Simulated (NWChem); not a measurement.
|  | SMILES | formula | geometry optimised at |
|---|---|---|---|
| A | [OH][Cd][I] | CdHOI | PBE0/def2-SVP |
| B | [OH][Ca][F] | CaHOF | PBE-D3(BJ)/def2-SVP |
| C | CB(Cl)Br | CH3BBrCl | PBE-D3(BJ)/def2-SVP |
| D | I[Te]I | TeI2 | PBE-D3(BJ)/def2-SVP |

**Question.** Rank by static isotropic polarisability, lowest first, as NWChem gives it at PBE0/def2-SVPD; def2 core potentials past Kr. Flexible species stand in one conformer each, which need not be the lowest.

**Answer.** B (28.9 bohr³), C (62.7 bohr³), A (71.1 bohr³), D (119.8 bohr³)
